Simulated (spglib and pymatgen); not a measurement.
Ba3NdIrRuO9: hexagonal, a = 6.0004 Å, b = 6.0004 Å, c = 14.9952 Å, α = 90.00°, β = 90.00°, γ = 120.00°.

Task: Compute d for (-1 3 1) and (232) and their interplanar angle.

Result: d(-1 3 1) = 1.947 Å, d(232) = 1.177 Å, angle between normals 42.1°; both lie in the zone [3 4 -9].

Task: Give the spacings of the planes (3 -1 0) and (1 3 -2) and the angle between them.

Result: d(3 -1 0) = 1.964 Å, d(1 3 -2) = 1.415 Å, angle between normals 65.7°; both lie in the zone [135].

Task: Give the spacings of the planes (3 2 -1) and (-1 -2 3) and the angle between them.

Result: d(3 2 -1) = 1.188 Å, d(-1 -2 3) = 1.828 Å, angle between normals 156.1°; both lie in the zone [1 -2 -1].

The structure is the DFT-relaxed one (GGA, GGA+U or r2SCAN) of Materials Project entry mp-1228241. (spglib and pymatgen; tolerance 0.01 Å.)
